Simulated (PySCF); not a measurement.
PySCF input:

```python
from pyscf import gto, scf, mp, cc as ccmod

mol = gto.M(
    atom='''
    Al   -0.00000000   -0.00000000   -0.68151076
    F     0.00000000    0.00000000    0.98440443
    ''',
    basis='cc-pvdz',
    charge=0,
    spin=2,
    symmetry='C2v',
    verbose=4,
)

mf = scf.UHF(mol)
mf.conv_tol = 1e-10
mf.max_cycle = 100
mf.kernel()
mp2 = mp.MP2(mf, frozen=6).run()
cc = ccmod.CCSD(mf, frozen=6)
cc.max_cycle = 100
cc.kernel()
et = cc.ccsd_t()
print(f'E(CCSD(T)) = {cc.e_tot + et:.9f}')
```

Task: Which total energy does the run end on?

Result: -341.55261 Eh (CCSD(T)/cc-pVDZ).

This is an excited triplet: at this geometry the singlet lies 3.28 eV lower at CCSD(T)/CBS(aug-cc-pV(T+d)Z,aug-cc-pV(Q+d)Z).
